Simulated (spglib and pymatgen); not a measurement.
Space group Pnma (No. 62); a = 6.4515 Å, b = 3.8828 Å, c = 7.3137 Å, α = β = γ = 90.00°

```tsv
atom	site	symmetry	x	y	z
Zr	4c	.m.	0.0211	0.7500	0.1817
P	4c	.m.	0.2240	0.2500	0.3794
Ru	4c	.m.	0.3491	0.2500	0.0610
```

Q: Generate every atomic position in the conventional cell.

A: 12 atoms, in fractional coordinates:

```tsv
atom	x	y	z
Zr	0.0211	0.7500	0.1817
Zr	0.4789	0.2500	0.6817
Zr	0.5211	0.7500	0.3183
Zr	0.9789	0.2500	0.8183
P	0.2240	0.2500	0.3794
P	0.2760	0.7500	0.8794
P	0.7240	0.2500	0.1206
P	0.7760	0.7500	0.6206
Ru	0.1509	0.7500	0.5610
Ru	0.3491	0.2500	0.0610
Ru	0.6509	0.7500	0.9390
Ru	0.8491	0.2500	0.4390
```

Structure: Materials Project mp-22268, relaxed with DFT. Analysis: spglib and pymatgen, 0.01 Å.
